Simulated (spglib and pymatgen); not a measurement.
**CuPt7: one structure**

The cell below is in an arbitrary setting: basis, origin, orientation and order of atoms are not standard.

```yaml
crystal:
  lattice:
    - [0.48996, 5.37068, -1.19818]
    - [-0.63417, 3.78562, 3.97327]
    - [4.36776, 2.84955, 1.82282]
  atoms:
    - { symbol: Cu, position: [0.81745, 0.86866, 0.17893] }
    - { symbol: Pt, position: [0.31745, 0.36866, 0.17893] }
    - { symbol: Pt, position: [0.81745, 0.86866, 0.67893] }
    - { symbol: Pt, position: [0.31745, 0.86866, 0.17893] }
    - { symbol: Pt, position: [0.81745, 0.36866, 0.17893] }
    - { symbol: Pt, position: [0.31745, 0.86866, 0.67893] }
    - { symbol: Pt, position: [0.31745, 0.36866, 0.67893] }
    - { symbol: Pt, position: [0.81745, 0.36866, 0.67893] }
```

### Question
Find the space group, the conventional cell and the occupied Wyckoff positions.

### Answer
Cubic, point group m-3m, Pearson symbol cF32; the primitive cell holds 8 atoms. Sites, in one of the equivalent choices of origin:

Space group Fm-3m (No. 225); a = 7.813 Å, b = 7.813 Å, c = 7.813 Å, α = 90.00°, β = 90.00°, γ = 90.00°

```tsv
atom	site	symmetry	x	y	z
Cu	4b	m-3m	0.5000	0.5000	0.5000
Pt	4a	m-3m	0.0000	0.0000	0.0000
Pt	24d	m.mm	0.0000	0.2500	0.2500
```

Coordinates from mp-12608 of the Materials Project (computed, not measured). Worked out with spglib and pymatgen to 0.01 Å.
